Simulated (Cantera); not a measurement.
Predominance diagram of Li at 1725 K against the partial pressures of O₂ and F₂ (log10, bar). Cantera with NASA thermochemical tables; ideal gases at 1 bar, condensed phases pure. Candidates: Li(l), LiF(l), Li₂O(s). Only these pure phases compete in this equilibrium. Not in the tables: the peroxide.

```
log p(F₂) \ log p(O₂)
        columns: -11, -10.4, -9.9, -9.4, -8.8, -8.2, -7.7, -7.2, -6.6, -6, -5.5, -4.9, -4.4, -3.8, -3.3, -2.8, -2.2, -1.6, -1.1, -0.5, 0
      1  A A A A A A A A A A A A A A A A A A A A A
   -0.5  B B B B B B B B B B B B B B B B B B B B B
     -2  B B B B B B B B B B B B B B B B B B B B B
   -3.5  B B B B B B B B B B B B B B B B B B B B B
     -5  B B B B B B B B B B B B B B B B B B B B B
   -6.5  B B B B B B B B B B B B B B B B B B B B B
     -8  B B B B B B B B B B B B B B B B B B B B B
   -9.5  B B B B B B B B B B B B B B B B B B B B B
    -11  B B B B B B B B B B B B B B B B B B B B B
  -12.5  B B B B B B B B B B B B B B B B B B B B B
    -14  B B B B B B B B B B B B B B B B B B B B B
  -15.5  B B B B B B B B B B B B B B B B B B B B B
    -17  B B B B B B B B B B B B B B B B B B B B B
  -18.5  B B B B B B B B B B B B B B B B C C C C C
    -20  B B B B B B B B B B C C C C C C C C C C C
```

A: out of reach (another gas would pass 10 bar, or a non-metal would condense); B: LiF(l); C: Li₂O(s).
